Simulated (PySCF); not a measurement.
Homolysis of single bonds, series CF3-X. Isolated molecules, 0 K electronic values unless said otherwise. One relaxed conformer stands for each flexible species; it need not be the lowest. Strings in code marks are SMILES.

These are PBE-D3(BJ)/def2-TZVP // B3LYP-D3(BJ)/def2-TZVP in PySCF 2.14.0 values and carry that method's errors. 

```csv
species,dipole moment (D),highest occupied spin orbital (eV)
whole molecule (`FC(F)F`),1.47,–
radical fragment (`[CH](F)F`),1.23,-5.17
radical fragment (`C[C](F)F`),1.88,-4.78
whole molecule (`FC(F)(F)I`),0.60,–
radical fragment (`F[C](F)I`),0.36,-5.57
radical fragment (`F[C](F)[SiH3]`),1.26,-4.70
radical fragment (`[SiH3]`),0.03,-5.33
whole molecule (`BC(F)(F)F`),1.67,–
radical fragment (`[BH2]`),0.51,-4.92
whole molecule (`C([SeH])(F)(F)F`),1.24,–
radical fragment (`[SeH]`),0.55,-5.80
radical fragment (`[AlH2]`),0.39,-4.64
```
